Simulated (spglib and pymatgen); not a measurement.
Data:

```
NaLaS2
1.0
   -2.89669     2.89669     6.07995
    2.89669    -2.89669     6.07995
    2.89669     2.89669    -6.07995
Na La S
2 2 4
Direct
  0.00000   0.00000   0.00000
  0.75000   0.25000   0.50000
  0.25000   0.75000   0.50000
  0.50000   0.50000   0.00000
  0.48692   0.98692   0.50000
  0.73692   0.73692   0.00000
  0.26308   0.26308   0.00000
  0.01308   0.51308   0.50000
```

Determine the space group and list the independent atoms.

Tetragonal, point group 4/mmm, Pearson symbol tI16; the primitive cell holds 8 atoms. Sites, in one of the equivalent choices of origin:

Space group I4₁/amd, origin choice 1 (No. 141); a = 5.7934 Å, b = 5.7934 Å, c = 12.1599 Å, α = 90.00°, β = 90.00°, γ = 90.00°

```csv
atom,site,symmetry,x,y,z
Na,4a,-4m2,0.0000,0.0000,0.0000
La,4b,-4m2,0.0000,0.0000,0.5000
S,8e,2mm.,0.0000,0.0000,0.2631
```

Coordinates from mp-675230 of the Materials Project (computed, not measured). Analysis: spglib and pymatgen, 0.01 Å.
